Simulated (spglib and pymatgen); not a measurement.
**Tm₃(Si₃Pd₁₀)₂ in Fm-3m**

Space group Fm-3m (No. 225); a = 12.186 Å, b = 12.186 Å, c = 12.186 Å, α = 90.00°, β = 90.00°, γ = 90.00°

| atom | site | symmetry | x | y | z |
|---|---|---|---|---|---|
| Tm | 8c | -43m | 0.2500 | 0.2500 | 0.2500 |
| Tm | 4b | m-3m | 0.5000 | 0.5000 | 0.5000 |
| Si | 24e | 4m.m | 0.0000 | 0.0000 | 0.2328 |
| Pd | 32f | .3m | 0.1170 | 0.1170 | 0.1170 |
| Pd | 48i | m.m2 | 0.1726 | 0.1726 | 0.5000 |

**Question.** What layers does a cut along (001) meet, and what is the surface unit cell?

**Answer.** Surface mesh 8.616 Å × 8.616 Å, angle 90.0°, area 74.24 Å². The stacking repeats (up to a lateral shift) every 6.093 Å. Layers (atoms within 0.1 Å grouped), per mesh:

| layer | height (Å) | atoms | gap to next (Å) |
|---|---|---|---|
| 1 | 0.00 | Pd4 Si4 Tm | 1.43 |
| 2 | 1.43 | Pd4 | 0.68 |
| 3 | 2.10 | Pd4 | 0.73 |
| 4 | 2.84 | Si | 0.21 |
| 5 | 3.05 | Tm2 | 0.21 |
| 6 | 3.26 | Si | 0.73 |
| 7 | 3.99 | Pd4 | 0.68 |
| 8 | 4.67 | Pd4 | 1.43 |

The structure is the DFT-relaxed one (GGA, GGA+U or r2SCAN) of Materials Project entry mp-1208056. By spglib and pymatgen, symprec 0.01 Å.
